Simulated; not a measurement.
## AsPb2 (built on the sites of a database entry of Sr2N): phonons and vibrational spectra

Aim: the phonons of AsPb2 (built on the sites of a database entry of Sr2N) at a cell relaxed beforehand at this level. After the zone centre comes a 3×3×3 q mesh on a 12×12×12 k mesh.

Program: an electronic-structure code. Level of theory: DFT PBEsol, scalar-relativistic, plane waves, PAW. Results are calculated unless marked as measured.

The structure was built from a prototype and need not be the compound's stable phase.

**1. The structure**

The structure is trigonal, space group R-3m (No. 166). The conventional cell has a = 4.050 Å, b = 4.050 Å, c = 18.073 Å, α = 90.00°, β = 90.00°, γ = 120.00°. Pb has 3 As at 2.91 Å nearest. Nearest to As lie 6 Pb at 2.91 Å. Farther neighbours are not listed.

**2. Modes at Γ**

The cell comes from relaxations at this level that are not shown. The zone centre comes first: it holds the modes that light can see, as far as symmetry allows. No field response is asked, since the mesh shows no gap.

input.yaml reads:

```yaml
crystal:
  lattice:
    - [2.0251423952, 1.169218337, 6.0244480861]
    - [-2.0251423952, 1.169218337, 6.0244480861]
    - [0.0, -2.338431184, 6.0244491516]
  atoms:
    - { symbol: Pb, position: [0.2370772805, 0.2370772805, 0.2370772805] }
    - { symbol: Pb, position: [0.7629227195, 0.7629227195, 0.7629227195] }
    - { symbol: As, position: [0.0, 0.0, 0.0] }
kpoints:
  mp_grid: { grid: [12, 12, 12] }
hamiltonian:
  xc: pbesol
scf:
  occupations: { method: methfessel_paxton, width: 0.2 }
output:
  eigenvalues: true
phonons:
  method: dfpt
```

Run with:

```
$ dft run input.yaml --threads 4 --pin off --max-ram 14336MiB --backend cpu --events-out ev --progress --plain --runs-dir out
```

Numbers of over 12 decimals in the logs are rounded to 6 here.

Output:

```text
Engine: dft, x86_64-unknown-linux-gnu
Pseudopotentials: kind: paw
Pseudopotential: Pb, paw, valence charge 14, recommended cutoff 420 eV (normal), Pb.paw
Pseudopotential: As, paw, valence charge 15, recommended cutoff 420 eV (normal), As.paw
Functional definition: PBEsol
  exchange = pbesol_x
  correlation = pbesol_c
Crystal: 3 atoms, lattice volume = 85.589 Å³
Basis set: ecut = 420 eV, 1677 PW (Γ), exchange–correlation on 90×90×90 points (8 copies of the dense FFT grid, shifted against one another)
Bands: 26, of which v1, the nominal top of the filled ones, is band 22 counted from 1 (21 counted from 0)
Symmetry: 12 space group operations
k-points: 476 of 1728 (irreducible under 2 space group operations, time reversal used)
Non-local potential: Pb, projectors of the file, l = 0: 2, l = 1: 2, l = 2: 2, l = 3: 2
Non-local potential: As, projectors of the file, l = 0: 2, l = 1: 2, l = 2: 3, l = 3: 1
PAW form: soft (Blöchl's): semilocal exchange-correlation on the pseudo side does not see the compensation charge
PAW frozen core: Pb, regenerated for the run's functional, and the local potential with it (the file was generated under x = pbe(κ = 0.804, μ = 0.219515), c = pbe(β = 0.066725))
PAW frozen core: As, regenerated for the run's functional, and the local potential with it (the file was generated under x = pbe(κ = 0.804, μ = 0.219515), c = pbe(β = 0.066725))
PAW one-centre angular grid: Pb, 590 points (default); XC on 64 Gauss nodes
PAW one-centre angular grid: As, 590 points (default); XC on 64 Gauss nodes
Initial density: superposition of atomic densities (neutral atoms: chi_scale 0, normalization atom), corrected by the library's trained network
Initial wavefunctions: pseudopotential atomic-orbital guess
Functional: x = pbesol(κ = 0.804, μ = 0.123457), c = pbesol(β = 0.046)
SCF iter   1: F=—  HF=-28322.767175 eV  |F-HF|=—  |Δ(HF+E_count)|=         —  Δρ=2.54e-3  dr2=1.29e-2  ethr=1.77e-3  ⟨swp⟩=6.0  Hψ=52405  notcnv=0
preconditioner: auto → Kerker (q_TF=auto, 2.433 Å⁻¹)  [metal: Δε(μ)=0.009 eV  Ē_g=15.151 eV  σ=0.200 eV  W_gap=0.04  n_scr=22 (ndim 8)  ℏωp=23.1 eV  f_vac=0.000  D(μ)=1.54/eV (n_scr^D=2)]
SCF iter   2: F=—  HF=-28322.762288 eV  |F-HF|=—  |Δ(HF+E_count)|=   4.89e-3  S|Δr|=    0.00e0  Δρ=1.53e-3  dr2=4.45e-3  ethr=3.01e-5  ⟨swp⟩=1.4  Hψ=17592  notcnv=0
SCF iter   3: F=—  HF=-28322.761488 eV  |F-HF|=—  |Δ(HF+E_count)|=   8.00e-4  S|Δr|=    0.00e0  Δρ=5.33e-4  dr2=7.40e-4  ethr=1.03e-5  ⟨swp⟩=2.6  Hψ=22676  notcnv=0
SCF iter   4: F=—  HF=-28322.761368 eV  |F-HF|=—  |Δ(HF+E_count)|=   1.20e-4  S|Δr|=    0.00e0  Δρ=3.13e-4  dr2=1.94e-4  ethr=1.72e-6  ⟨swp⟩=2.0  Hψ=22091  notcnv=0  defer=1
SCF iter   5: F=—  HF=-28322.761345 eV  |F-HF|=—  |Δ(HF+E_count)|=   2.31e-5  S|Δr|=    0.00e0  Δρ=1.39e-4  dr2=1.44e-5  ethr=4.52e-7  ⟨swp⟩=3.0  Hψ=22914  notcnv=0  defer=1
SCF iter   6: F=—  HF=-28322.761341 eV  |F-HF|=—  |Δ(HF+E_count)|=   3.36e-6  S|Δr|=    0.00e0  Δρ=5.20e-5  dr2=3.48e-6  ethr=3.35e-8  ⟨swp⟩=2.0  Hψ=22327  notcnv=0  defer=2
SCF iter   7: F=—  HF=-28322.761356 eV  |F-HF|=—  |Δ(HF+E_count)|=   1.44e-5  S|Δr|=    0.00e0  Δρ=1.33e-5  dr2=2.53e-7  ethr=8.08e-9  ⟨swp⟩=2.9  Hψ=21517  notcnv=0  defer=2
SCF iter   8: F=—  HF=-28322.761356 eV  |F-HF|=—  |Δ(HF+E_count)|=   2.72e-8  S|Δr|=    0.00e0  Δρ=3.91e-6  dr2=2.17e-8  ethr=5.89e-10  ⟨swp⟩=3.0  Hψ=23162  notcnv=0  defer=2
SCF iter   9: F=—  HF=-28322.761356 eV  |F-HF|=—  |Δ(HF+E_count)|=   1.95e-9  S|Δr|=    0.00e0  Δρ=9.75e-7  dr2=1.88e-9  ethr=5.05e-11  ⟨swp⟩=2.8  Hψ=19719  notcnv=0  defer=2
SCF iter  10: F=—  HF=-28322.761356 eV  |F-HF|=—  |Δ(HF+E_count)|=  6.55e-11  S|Δr|=    0.00e0  Δρ=2.61e-7  dr2=1.68e-10  ethr=4.37e-12  ⟨swp⟩=3.0  Hψ=22998  notcnv=0  defer=2
SCF iter  11: F=—  HF=-28322.761356 eV  |F-HF|=—  |Δ(HF+E_count)|=  1.82e-11  S|Δr|=    0.00e0  Δρ=8.78e-8  dr2=1.36e-11  ethr=1.00e-12  ⟨swp⟩=2.0  Hψ=20159  notcnv=0  defer=2
SCF iter  12: F=-28322.761356 eV  HF=-28322.761356 eV  |F-HF|=3.64e-12  |Δ(HF+E_count)|=  3.64e-12  S|Δr|=    0.00e0  Δρ=2.96e-8  dr2=7.25e-13  ethr=1.00e-12  ⟨swp⟩=6.7  Hψ=57608  notcnv=0
the search or the solves at the SCF's close seem to have found levels that the self-consistency loop had missed (the run counts 4). By its estimate they hold under 1e-12 electrons; where the run keeps them, the occupations were computed again with them
SCF 1 converged in 12 iterations: F = -28322.761356 eV  dr2 = 7.25e-13
  greatest PAW one-centre occupation: 0.999 electrons in one spin orbital (limit 2), on the As atom at site 2 (counted from 0), in its partial waves of l = 2
DFPT response loops at Γ: preconditioner auto → Kerker (q_TF=auto, 2.433 Å⁻¹) (partly filled bands, converged f_vac=0.000); β = 1.00, the filter's whole step (`scf.mixing.beta` (0.50) is not read by the response loops under this deck's `scf.mixing.preconditioner`; to damp them name `kerker` or `kerker_dos`, under which they read `scf.mixing.beta`, and type it under 1.00, their step now; both keys bind the ground state too); Broyden in place of MSR1
SCF converged after 12 iterations
Stability not checked: this state was not tested for a lower state beside it, because cold or Methfessel-Paxton smearing, or corrected tetrahedra, fill the levels in a way that the test cannot read (fill_not_monotonic; see scf.lower_state_search)
Free energy (F): -28322.761356 eV
Harris-Foulkes:  -28322.761356 eV  (|F-HF|=3.64e-12)
Internal energy: -28322.760522 eV  (E = F + TS)
E sigma→0 (E₀):  -28322.761147 eV
Entropy (-TS):   -0.000834 eV (-0.278 meV/atom)
Fermi energy:    9.996594 eV
--- Per-component energies (eV) ---
  E_band       = -332.702745
  E_kinetic    = 681.561637
  E_local      = -4063.943349  (includes V_loc(G=0)·N_el)
  E_nonlocal   = 35.316169
  E_hartree    = 1899.576764
  E_xc         = -516.569612
  E_vxc        = -344.578372  (∫ρ·V_xc dr)
  E_paw        = -22304.665748  (= ΣΔE_a)
  E_vpaw       = -440.212477  (= ΣTr[D̂ρ^β])
  E_aug_tail   = 0.000103  (compensation charges beyond the density's cutoff)
  E_ewald      = -4055.127148
  E_core_change = 1.090662  (= ΣΔE_core)
  E_smearing   = -0.000834  (= −TS)
  E_closure    = -0.000000  (closes the sum)
  Σ components = -28322.761356   (vs F -28322.761356, Δ=0.00e0)
--- Band table (eV; the first three rows and the last of 476) ---
  k-point 0: bands = [... 18 lower, 9.5483, 9.5483, 10.2043, 10.6897, 12.0990, 12.0990, 14.8561, 14.8561]
  k-point 1: bands = [... 18 lower, 8.6021, 9.4091, 10.0793, 11.0314, 12.0686, 12.5454, 14.2685, 14.8552]
  k-point 2: bands = [... 18 lower, 7.5127, 9.0440, 9.0882, 11.5814, 11.8689, 12.8892, 13.7782, 15.0244]
  k-point 475: bands = [... 18 lower, 8.2357, 9.3953, 9.3953, 12.9917, 12.9917, 13.0106, 13.1477, 13.9295]
--- Phonons (Γ-DFPT): 4 representative perturbations + reference, on 476 of 1728 k-points (Σ response iterations 12) ---
  k mesh reduced under 2 symmetry operations, with k and −k counted as one. Each operation leaves every solved perturbation unchanged. A smaller set is not used because it would not reduce the number of displacements times k-points to solve
  ASR residual: 6.350e-5 → 0.000e0 eV/Å²; symmetrization residual: 4.812e-4 eV/Å²
  ASR residual per site (eV/Å²): 5.79e-5 5.79e-5 6.35e-5
  Γ frequencies (cm⁻¹): 0.00 0.00 0.00 62.65 62.65 99.23 112.57 112.57 122.31
  non-analytic LO–TO correction: not included (Born effective charges unavailable; polar crystals: no LO–TO splitting at Γ)
```

Wall time 2.3 min (4 threads of Intel Xeon 6975P-C (Granite Rapids), shared host); peak memory 3.6 GiB; 8.4 min of CPU time.

This step gave:

```
volume per atom                                         : 28.53 Å³
gap on the k-mesh                                       : 0 eV
sum-rule residual before enforcement                    : 6.35e-5 eV/Å²
point group                                             : -3m
highest optical mode at the zone centre (no LO-TO term) : 122.3 cm⁻¹
lowest optical zone-centre mode                         : 62.65 cm⁻¹
```

Patterns of degenerate modes are one choice out of their space. The modes at Γ (shares of kinetic energy by element, %):

```csv
mode,frequency (cm⁻¹),symmetry,Pb %,As %
1,0.0,acoustic,85,15
2,0.0,acoustic,85,15
3,0.0,acoustic,85,15
4,62.6,Eg,100,0
5,62.6,Eg,100,0
6,99.2,A1g,100,0
7,112.6,Eu,15,85
8,112.6,Eu,15,85
9,122.3,A2u,15,85
```

Displacements in mode 5 (62.6 cm⁻¹), the largest set to 1:
```
Pb1 -1.00  0.02  0.00
Pb2  1.00 -0.02  0.00
As3  0.00  0.00  0.00
```

Displacements in mode 8 (112.6 cm⁻¹), the largest set to 1:
```
Pb1 -0.18  0.00  0.00
Pb2 -0.18  0.00  0.00
As3  1.00  0.00  0.00
```

Before it was imposed, the acoustic sum rule was missed by 6.4e-5 eV/Å². Small misses are needed for a sound result but don't prove that mesh and cutoff are converged. The lowest optical mode is real, 62.6 cm⁻¹.

[end of part 1 of 2]

[Logs are printed without paths, hosts, clocks, repeated set-up lines and the standing remarks that a program may print on its own settings, such as how far it seeks lower states.]

[Hosts, paths, dates, database ids (printed as entryN), source tags and the programs' standing remarks are cut or masked in the printed files.]
